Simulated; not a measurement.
A thermal frame of Mo, cell Mo48, first heated far above this temperature, then brought to it [in the run: it was liquid; mean temperature 3008 K (target 3130 K); density 8.50 g/cm³, volume +4 % from the start cell's; mean pressure -3.3 GPa against a target of 0], from MD with PBE at 3130 K. Computed with PBEsol (plane waves, PAW).

```
Property                                           Value
-----------------  -------------------------------------
plane-wave cutoff                                 420 eV
k-points                      one point, (1/4, 1/4, 1/4)
Fermi-Dirac width                               0.270 eV
spin               not polarised; no spin-orbit coupling
```

A check of the k-sampling: on the last frame of the same run a denser mesh moved the PBE forces by 0.066 eV/Å rms, the static pressure by 0.01 GPa and the free energy by 1 meV/atom.

```
CELL_PARAMETERS angstrom
      9.65352     0.00000     0.00000
      0.00000     9.65352     0.00000
      0.00000     0.00000     9.65352
ATOMIC_POSITIONS crystal
  Mo 0.58322 0.59857 0.52217
  Mo 0.81036 0.63093 0.79937
  Mo 0.17234 0.82107 0.23882
  Mo 0.93058 0.46811 0.60413
  Mo 0.14210 0.16154 0.29939
  Mo 0.02097 0.63173 0.10375
  Mo 0.08769 0.23844 0.57511
  Mo 0.93497 0.92124 0.28356
  Mo 0.20628 0.52814 0.66739
  Mo 0.65838 0.19596 0.17104
  Mo 0.41778 0.32011 0.71684
  Mo 0.04409 0.37740 0.85448
  Mo 0.98716 0.09911 0.75648
  Mo 0.60176 0.46301 0.22522
  Mo 0.38600 0.97186 0.22088
  Mo 0.32549 0.57702 0.28140
  Mo 0.25121 0.19179 0.86563
  Mo 0.21405 0.69018 0.95030
  Mo 0.82818 0.12932 0.40605
  Mo 0.33813 0.77138 0.47873
  Mo 0.04796 0.76871 0.77207
  Mo 0.68844 0.67005 0.03445
  Mo 0.09037 0.68701 0.46767
  Mo 0.08552 0.96941 0.52417
  Mo 0.54483 0.11805 0.69858
  Mo 0.92103 0.85603 0.98492
  Mo 0.56409 0.41840 0.96361
  Mo 0.25342 0.91998 0.75430
  Mo 0.86610 0.43575 0.07336
  Mo 0.79157 0.36938 0.33449
  Mo 0.19341 0.00603 0.01589
  Mo 0.44632 0.68511 0.02819
  Mo 0.40615 0.26372 0.21751
  Mo 0.51984 0.81066 0.75448
  Mo 0.85755 0.64279 0.34983
  Mo 0.85231 0.80400 0.56702
  Mo 0.55686 0.78424 0.33153
  Mo 0.75513 0.35198 0.78636
  Mo 0.31613 0.07462 0.53963
  Mo 0.50565 0.14346 0.98649
  Mo 0.15180 0.37430 0.07356
  Mo 0.66874 0.91370 0.04132
  Mo 0.37244 0.33543 0.45494
  Mo 0.76791 0.96828 0.80483
  Mo 0.53629 0.58510 0.76212
  Mo 0.95355 0.18598 0.09252
  Mo 0.57176 0.05269 0.41959
  Mo 0.60683 0.27420 0.51354
```

Give the forces on all atoms (eV/Å), the static pressure (no kinetic part).


```json
[
 {"atom": "Mo1", "Fx Fy Fz": "0.884 -0.415 -1.743"},
 {"atom": "Mo2", "Fx Fy Fz": "-0.033 -0.507 -0.543"},
 {"atom": "Mo3", "Fx Fy Fz": "-0.073 0.304 -0.293"},
 {"atom": "Mo4", "Fx Fy Fz": "-0.348 0.572 -0.193"},
 {"atom": "Mo5", "Fx Fy Fz": "-0.004 -0.830 -0.520"},
 {"atom": "Mo6", "Fx Fy Fz": "-0.495 0.069 1.090"},
 {"atom": "Mo7", "Fx Fy Fz": "0.685 1.566 -0.353"},
 {"atom": "Mo8", "Fx Fy Fz": "-0.527 -0.453 -0.592"},
 {"atom": "Mo9", "Fx Fy Fz": "-0.046 0.146 0.052"},
 {"atom": "Mo10", "Fx Fy Fz": "1.204 -0.613 0.186"},
 {"atom": "Mo11", "Fx Fy Fz": "-0.749 2.123 0.259"},
 {"atom": "Mo12", "Fx Fy Fz": "-0.816 1.516 -0.792"},
 {"atom": "Mo13", "Fx Fy Fz": "0.611 -0.311 0.995"},
 {"atom": "Mo14", "Fx Fy Fz": "-2.062 2.385 0.920"},
 {"atom": "Mo15", "Fx Fy Fz": "0.546 0.477 0.001"},
 {"atom": "Mo16", "Fx Fy Fz": "-0.006 0.200 0.029"},
 {"atom": "Mo17", "Fx Fy Fz": "-0.208 -0.208 -0.345"},
 {"atom": "Mo18", "Fx Fy Fz": "0.582 -0.483 -0.382"},
 {"atom": "Mo19", "Fx Fy Fz": "1.717 -0.978 0.984"},
 {"atom": "Mo20", "Fx Fy Fz": "1.071 0.472 0.123"},
 {"atom": "Mo21", "Fx Fy Fz": "-0.819 -0.642 -1.607"},
 {"atom": "Mo22", "Fx Fy Fz": "1.923 -0.806 0.750"},
 {"atom": "Mo23", "Fx Fy Fz": "-0.119 -0.481 -0.130"},
 {"atom": "Mo24", "Fx Fy Fz": "-0.778 -1.260 -0.646"},
 {"atom": "Mo25", "Fx Fy Fz": "0.877 -2.629 1.678"},
 {"atom": "Mo26", "Fx Fy Fz": "0.844 1.145 0.983"},
 {"atom": "Mo27", "Fx Fy Fz": "0.345 -1.402 0.726"},
 {"atom": "Mo28", "Fx Fy Fz": "0.955 0.135 0.173"},
 {"atom": "Mo29", "Fx Fy Fz": "-1.753 -0.971 -0.823"},
 {"atom": "Mo30", "Fx Fy Fz": "3.435 0.875 0.880"},
 {"atom": "Mo31", "Fx Fy Fz": "-0.539 -0.321 1.106"},
 {"atom": "Mo32", "Fx Fy Fz": "-0.626 0.780 1.362"},
 {"atom": "Mo33", "Fx Fy Fz": "-1.198 -0.806 -1.131"},
 {"atom": "Mo34", "Fx Fy Fz": "0.322 2.826 -0.193"},
 {"atom": "Mo35", "Fx Fy Fz": "-1.037 0.014 -0.263"},
 {"atom": "Mo36", "Fx Fy Fz": "-0.977 0.237 -0.272"},
 {"atom": "Mo37", "Fx Fy Fz": "0.287 -0.967 -0.696"},
 {"atom": "Mo38", "Fx Fy Fz": "-0.045 -0.607 -0.078"},
 {"atom": "Mo39", "Fx Fy Fz": "0.574 -0.017 -0.430"},
 {"atom": "Mo40", "Fx Fy Fz": "-1.116 -0.887 -1.323"},
 {"atom": "Mo41", "Fx Fy Fz": "1.106 -0.354 1.087"},
 {"atom": "Mo42", "Fx Fy Fz": "-1.168 1.692 1.152"},
 {"atom": "Mo43", "Fx Fy Fz": "-2.399 2.111 -0.634"},
 {"atom": "Mo44", "Fx Fy Fz": "-0.963 -0.403 -0.326"},
 {"atom": "Mo45", "Fx Fy Fz": "-1.001 -2.164 0.981"},
 {"atom": "Mo46", "Fx Fy Fz": "0.110 -0.586 0.267"},
 {"atom": "Mo47", "Fx Fy Fz": "-0.408 -2.354 -1.064"},
 {"atom": "Mo48", "Fx Fy Fz": "2.237 2.811 -0.411"}
]
```
* **static pressure (no kinetic part)**: -11.35 GPa
